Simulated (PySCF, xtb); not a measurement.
C3H6O2Si, SMILES O1[C@H](C)C([SiH2]1)=O.

xtb with GFN2-xTB at its own geometry gives an orbital gap of 2.46 eV and a dipole moment of 1.78 D.

Coordinates come from a PBE0-D3(BJ)/def2-SVP optimisation. The structure was generated by enumeration; whether it is a known compound was not checked.

Question: What does HF/def2-TZVP (PySCF) give? (The exact figures need the calculation; the answer reports its results.)

Answer: gap 12.52 eV (levels -10.15 and 2.36 eV), dipole 1.50 D.
